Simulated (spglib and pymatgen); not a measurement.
Simulated powder pattern, Co Kα, λ = 1.79026 Å (kinematic, ideal powder, no thermal factors, no anomalous dispersion; the 14 strongest lines at most, above 1 %, up to 2θ = 90°):

```json
[
 {"2θ (°)": "35.38", "I/Imax (%)": "91"},
 {"2θ (°)": "37.20", "I/Imax (%)": "36"},
 {"2θ (°)": "37.21", "I/Imax (%)": "44"},
 {"2θ (°)": "37.24", "I/Imax (%)": "80"},
 {"2θ (°)": "37.91", "I/Imax (%)": "80"},
 {"2θ (°)": "38.70", "I/Imax (%)": "100"},
 {"2θ (°)": "39.97", "I/Imax (%)": "42"},
 {"2θ (°)": "41.60", "I/Imax (%)": "24"},
 {"2θ (°)": "42.33", "I/Imax (%)": "34"},
 {"2θ (°)": "43.29", "I/Imax (%)": "20"},
 {"2θ (°)": "45.37", "I/Imax (%)": "44"},
 {"2θ (°)": "48.92", "I/Imax (%)": "29"},
 {"2θ (°)": "72.77", "I/Imax (%)": "17"},
 {"2θ (°)": "76.13", "I/Imax (%)": "19"}
]
```

Which structure gives this pattern?
A. Lu5Bi3, Pnma (No. 62), a = 8.0605 Å, b = 9.2847 Å, c = 11.7286 Å, α = β = γ = 90.00°
B. Dy3Lu, P6₃/mmc (No. 194), a = b = 7.2076 Å, c = 5.5500 Å, α = β = 90.00°, γ = 120.00°
C. Lu3Sc, P6₃/mmc (No. 194), a = b = 6.9530 Å, c = 5.3778 Å, α = β = 90.00°, γ = 120.00°
D. Na3Bi, Fm-3m (No. 225), a = b = c = 7.5905 Å, α = β = γ = 90.00°

A, Lu5Bi3, Pnma (No. 62), a = 8.0605 Å, b = 9.2847 Å, c = 11.7286 Å, α = β = γ = 90.00°

Other candidates: Na3Bi, DFT-relaxed, Materials Project mp-977189; Lu3Sc, DFT-relaxed, Materials Project mp-1185479; Dy3Lu, DFT-relaxed, Materials Project mp-1184174.

Structure: Materials Project mp-1210607, relaxed with DFT. Worked out with spglib and pymatgen to 0.01 Å.
